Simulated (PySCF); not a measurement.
Gas-phase reaction: 2 SnHF3 = 2 SnF2 + H2 + 2 F

Computed with PySCF (xtb for GFN2) and rigid-rotor harmonic-oscillator thermochemistry at 1 bar. † marks an energy on the PBE0/def2-TZVP geometry and frequencies; other levels use their own. MP2 and CCSD(T) freeze the core. Open shells (unrestricted): F (multiplicity 2, electronic degeneracy 6); the rest are closed-shell singlets. GFN2 has no spin-polarisation term. Spin-orbit splitting is ignored; it lowers the true energy and changes the entropy of F. B3LYP is the form with VWN-RPA correlation. Sn: scalar-relativistic def2 core potential, no spin-orbit coupling. SnHF3: computed as isolated molecules; such fragments, hydroxides, amides, oligomers or adducts are transient or little studied in the gas. MP2 isn't extrapolated to the basis-set limit; its ΔH°(298 K) is 716.6 kJ in def2-SVP and 714.1 kJ in def2-TZVPP. CCSD(T) isn't extrapolated to the basis-set limit; its ΔH°(298 K) is 640.6 kJ in def2-SVP and 677.5 kJ in def2-TZVPP. The harmonic model lacks anharmonicity and excited electronic states, which grow with temperature; levels with a mode under 35 cm⁻¹ are left out.

ΔH° and ΔS° at 298 K: B3LYP/def2-TZVP† 620 kJ, 391 J/K; CCSD(T)/def2-TZVPP† 678 kJ, 391 J/K; GFN2-xTB 240 kJ, 365 J/K; HF/def2-TZVP† 453 kJ, 391 J/K; M06-2X/def2-TZVP† 715 kJ, 391 J/K; MP2/def2-SVP† 717 kJ, 391 J/K.

Question: With the heat capacities included, give log10 K (1 bar) at 600, 1200, 1400, 1600, 1800 K from B3LYP/def2-TZVP†, CCSD(T)/def2-TZVPP†, GFN2-xTB, HF/def2-TZVP†, M06-2X/def2-TZVP†, MP2/def2-SVP†.

Answer: 
```json
[
 {"T (K)": "600", "B3LYP/def2-TZVP†": "-33.5", "CCSD(T)/def2-TZVPP†": "-38.5", "GFN2-xTB": "-1.9", "HF/def2-TZVP†": "-19.0", "M06-2X/def2-TZVP†": "-41.8", "MP2/def2-SVP†": "-41.9"},
 {"T (K)": "1200", "B3LYP/def2-TZVP†": "-6.6", "CCSD(T)/def2-TZVPP†": "-9.1", "GFN2-xTB": "8.3", "HF/def2-TZVP†": "0.6", "M06-2X/def2-TZVP†": "-10.8", "MP2/def2-SVP†": "-10.8"},
 {"T (K)": "1400", "B3LYP/def2-TZVP†": "-2.8", "CCSD(T)/def2-TZVPP†": "-5.0", "GFN2-xTB": "9.7", "HF/def2-TZVP†": "3.4", "M06-2X/def2-TZVP†": "-6.4", "MP2/def2-SVP†": "-6.4"},
 {"T (K)": "1600", "B3LYP/def2-TZVP†": "0.0", "CCSD(T)/def2-TZVPP†": "-1.9", "GFN2-xTB": "10.7", "HF/def2-TZVP†": "5.4", "M06-2X/def2-TZVP†": "-3.1", "MP2/def2-SVP†": "-3.2"},
 {"T (K)": "1800", "B3LYP/def2-TZVP†": "2.2", "CCSD(T)/def2-TZVPP†": "0.5", "GFN2-xTB": "11.4", "HF/def2-TZVP†": "7.0", "M06-2X/def2-TZVP†": "-0.6", "MP2/def2-SVP†": "-0.6"}
]
```
